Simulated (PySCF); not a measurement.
Gas-phase reaction: 4 F + CCl4 = CF4 + 4 Cl

Energies from PySCF (xtb for GFN2), thermal terms from the rigid-rotor harmonic-oscillator model, ideal gas at 1 bar. 'Table' is the NASA 1993 thermochemical table (part measured, part estimated). † marks an energy on the PBE0/def2-TZVP geometry and frequencies; other levels use their own. CCSD(T) freezes the core. Open shells (unrestricted): F (multiplicity 2, electronic degeneracy 6), Cl (multiplicity 2, electronic degeneracy 6); the rest are closed-shell singlets. GFN2 has no spin-polarisation term. Spin-orbit splitting is ignored; it lowers the true energy and changes the entropy of F, Cl. CCSD(T) isn't extrapolated to the basis-set limit; its ΔH°(298 K) is -723.2 kJ in def2-SVP and -677.0 kJ in def2-TZVPP. The harmonic model lacks anharmonicity and excited electronic states, which grow with temperature; levels with a mode under 35 cm⁻¹ are left out.

ΔH° and ΔS° at 298 K: table -670 kJ, -23 J/K; BLYP/def2-TZVP† -729 kJ, -17 J/K; CCSD(T)/def2-SVP† -723 kJ, -17 J/K; CCSD(T)/def2-TZVPP† -677 kJ, -17 J/K; GFN2-xTB -536 kJ, -21 J/K.

Q: With the heat capacities included, give log10 K at 600, 1000, 1400, 1600, 1800 K for each.

A: 
| T (K) | table | BLYP/def2-TZVP† | CCSD(T)/def2-SVP† | CCSD(T)/def2-TZVPP† | GFN2-xTB |
|---|---|---|---|---|---|
| 600 | 56.9 | 62.4 | 61.9 | 57.8 | 45.4 |
| 1000 | 33.4 | 36.7 | 36.4 | 34.0 | 26.5 |
| 1400 | 23.3 | 25.7 | 25.5 | 23.8 | 18.3 |
| 1600 | 20.1 | 22.3 | 22.1 | 20.6 | 15.8 |
| 1800 | 17.6 | 19.6 | 19.4 | 18.1 | 13.8 |
Ten kJ in ΔG° is worth 0.87 decades in K at 600 K and 0.29 at 1800 K. Holding ΔH° and ΔS° at their 298 K values would give 18.2 (table), 20.3 (BLYP/def2-TZVP†), 20.1 (CCSD(T)/def2-SVP†) at 1800 K.
